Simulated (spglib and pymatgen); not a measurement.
Space group Pmm2 (No. 25); a = 4.0959 Å, b = 8.1898 Å, c = 6.9507 Å, α = 90.00°, β = 90.00°, γ = 90.00°

| atom | site | symmetry | x | y | z |
|---|---|---|---|---|---|
| La | 1b | mm2 | 0.0000 | 0.5000 | 0.8223 |
| La | 2h | m.. | 0.5000 | 0.2484 | 0.1742 |
| Gd | 1a | mm2 | 0.0000 | 0.0000 | 0.8375 |
| Cl | 1a | mm2 | 0.0000 | 0.0000 | 0.3725 |
| Cl | 1b | mm2 | 0.0000 | 0.5000 | 0.3677 |
| Cl | 2h | m.. | 0.5000 | 0.2472 | 0.6319 |
| O | 1c | mm2 | 0.5000 | 0.0000 | 0.9938 |
| O | 1d | mm2 | 0.5000 | 0.5000 | 0.9998 |
| O | 2g | m.. | 0.0000 | 0.2448 | 0.9970 |

The cell is strained by -3 % along [001]; perpendicular directions and fractional coordinates are kept.

Q: Which space group has the crystal after this change?

A: Orthorhombic, point group mm2 (order 4, from 4), Pearson symbol oP12. Geometry alone; nothing is said of energy. Sites in one of the equivalent settings:

Space group Pmm2 (No. 25); a = 4.0959 Å, b = 8.1898 Å, c = 6.7422 Å, α = 90.00°, β = 90.00°, γ = 90.00°

| atom | site | symmetry | x | y | z |
|---|---|---|---|---|---|
| La | 1b | mm2 | 0.0000 | 0.5000 | 0.8223 |
| La | 2h | m.. | 0.5000 | 0.2484 | 0.1742 |
| Gd | 1a | mm2 | 0.0000 | 0.0000 | 0.8375 |
| Cl | 1a | mm2 | 0.0000 | 0.0000 | 0.3725 |
| Cl | 1b | mm2 | 0.0000 | 0.5000 | 0.3677 |
| Cl | 2h | m.. | 0.5000 | 0.2472 | 0.6319 |
| O | 1c | mm2 | 0.5000 | 0.0000 | 0.9938 |
| O | 1d | mm2 | 0.5000 | 0.5000 | 0.9998 |
| O | 2g | m.. | 0.0000 | 0.2448 | 0.9970 |

Structure: Materials Project mp-1223064, relaxed with DFT. By spglib and pymatgen, symprec 0.01 Å.
